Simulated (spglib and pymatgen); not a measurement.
## CsSb2F7 in C2/c

Space group C2/c (No. 15); a = 19.302 Å, b = 6.781 Å, c = 5.454 Å, α = γ = 90.00°, β = 90.31°

```
atom  site  symmetry       x       y       z
----  ----  --------  ------  ------  ------
Cs      4d        -1  0.2500  0.2500  0.5000
Sb      8f         1  0.0808  0.2330  0.0310
F       8f         1  0.0796  0.3838  0.3389
F       8f         1  0.1310  0.0198  0.2036
F       8f         1  0.3226  0.1670  0.0023
F       4e         2  0.0000  0.0779  0.2500
```

Q: Do the factor-group analysis of the Γ-point phonons.

A: Point group 2/m, 20 atoms in the primitive cell, 60 modes. Γ = 13Ag + 14Bg + 16Au + 17Bu. Acoustic: Au + 2Bu. IR active: 15Au + 15Bu. Raman active: 13Ag + 14Bg. Silent: none. (Labels as in phonopy's character tables, standard setting.)

Structure: Materials Project mp-556583, relaxed with DFT. Analysis: spglib and pymatgen, 0.01 Å.
